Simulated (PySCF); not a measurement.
Gas-phase reaction: GaHCl2 + CH2Cl + 3 C3H7 (i-propyl) = GaCl3 + 2 CH3C(CH3)2CH3

Computed with PySCF (xtb for GFN2) and rigid-rotor harmonic-oscillator thermochemistry at 1 bar. † marks an energy on the PBE0/def2-TZVP geometry and frequencies; other levels use their own. MP2 freezes the core. Open shells (unrestricted): CH2Cl (multiplicity 2), C3H7 (i-propyl) (multiplicity 2); the rest are closed-shell singlets. GFN2 has no spin-polarisation term. Ga: all electrons, no relativistic terms. GaHCl2, CH2Cl: computed as isolated molecules; such fragments, hydroxides, amides, oligomers or adducts are transient or little studied in the gas. MP2 isn't extrapolated to the basis-set limit.

GFN2-xTB gives ΔH°(298 K) = -1086 kJ.

Task: What do MP2/def2-SVP†, LDA/def2-TZVP†, ωB97M-V/def2-TZVP† give?

Result: MP2/def2-SVP†: -957 kJ; LDA/def2-TZVP†: -962 kJ; ωB97M-V/def2-TZVP†: -883 kJ. For scale, ΔH°(298 K) is -1086 kJ at this level, -883 kJ at ωB97M-V/def2-TZVP†, and runs from -1086 to -624 kJ over the 18 levels computed († marks an energy on the PBE0/def2-TZVP geometry).
